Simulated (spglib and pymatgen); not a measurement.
# MnRu3 in P6₃/mmc

Space group P6₃/mmc (No. 194); a = b = 5.389 Å, c = 4.305 Å, α = β = 90.00°, γ = 120.00°

```tsv
atom	site	symmetry	x	y	z
Mn	2d	-6m2	0.6667	0.3333	0.2500
Ru	6h	mm2	0.1675	0.3350	0.2500
```

### Question
Describe the stacking of atomic layers parallel to (101) and the surface mesh of an ideal cut.

### Answer
Surface mesh 5.389 Å × 6.898 Å, angle 113.0°, area 34.22 Å². The stacking repeats (up to a lateral shift) every 3.164 Å. Layers (atoms within 0.1 Å grouped), per mesh:

```
layer  height (Å)  atoms  gap to next (Å)
-----  ----------  -----  ---------------
1            0.00    Ru2             0.52
2            0.52    Ru2             1.05
3            1.58  Ru Mn             0.53
4            2.11  Mn Ru             1.05
```

Structure: Materials Project mp-865045, relaxed with DFT. Analysis: spglib and pymatgen, 0.01 Å.
